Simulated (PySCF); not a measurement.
Gas-phase reaction: SiCl₄ + O ⇌ SiOCl₂ + Cl₂

Energies from PySCF, thermal terms from the rigid-rotor harmonic-oscillator model, ideal gas at 1 bar. † marks an energy on the PBE0/def2-TZVP geometry and frequencies; other levels use their own. MP2 freezes the core. Open shells (unrestricted): O (multiplicity 3); the rest are closed-shell singlets. Spin-orbit splitting is ignored; it lowers the true energy and changes the entropy of O. SiOCl₂: computed as isolated molecules; such fragments, hydroxides, amides, oligomers or adducts are transient or little studied in the gas. MP2 isn't extrapolated to the basis-set limit.

```tsv
level	ΔH°(298 K), kJ
BLYP/def2-TZVP†	-116
MP2/def2-SVP†	[?]
PBE0/def2-TZVP	-33
r2SCAN/def2-TZVP†	[?]
ωB97M-V/def2-TZVP†	-36
```

Question: Fill in the missing entries.

Answer: 
- MP2/def2-SVP†, ΔH°(298 K), kJ: 12
- r2SCAN/def2-TZVP†, ΔH°(298 K), kJ: -41
